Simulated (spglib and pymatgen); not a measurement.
```
CELL_PARAMETERS angstrom
      0.00000     5.57955     5.57955
      5.57955     0.00000     5.57955
      5.57955     5.57955     0.00000
ATOMIC_POSITIONS crystal
  Cs 0.75000 0.75000 0.75000
  Cs 0.25000 0.25000 0.25000
  Na 0.50000 0.50000 0.50000
  La 0.00000 0.00000 0.00000
  Cl 0.75122 0.24878 0.24878
  Cl 0.24878 0.75122 0.75122
  Cl 0.24878 0.75122 0.24878
  Cl 0.75122 0.24878 0.75122
  Cl 0.24878 0.24878 0.75122
  Cl 0.75122 0.75122 0.24878
```

Problem. Convert this structure to an XYZ file.

Solution. 
```xyz
10
Lattice="0.0000 5.5795 5.5795 5.5795 0.0000 5.5795 5.5795 5.5795 0.0000" Properties=species:S:1:pos:R:3 pbc="T T T"
Cs     8.3693     8.3693     8.3693
Cs     2.7898     2.7898     2.7898
Na     5.5795     5.5795     5.5795
La     0.0000     0.0000     0.0000
Cl     2.7762     5.5795     5.5795
Cl     8.3829     5.5795     5.5795
Cl     5.5795     2.7762     5.5795
Cl     5.5795     8.3829     5.5795
Cl     5.5795     5.5795     2.7762
Cl     5.5795     5.5795     8.3829
```

Structure: Materials Project mp-1080017, relaxed with DFT. (spglib and pymatgen; tolerance 0.01 Å.)
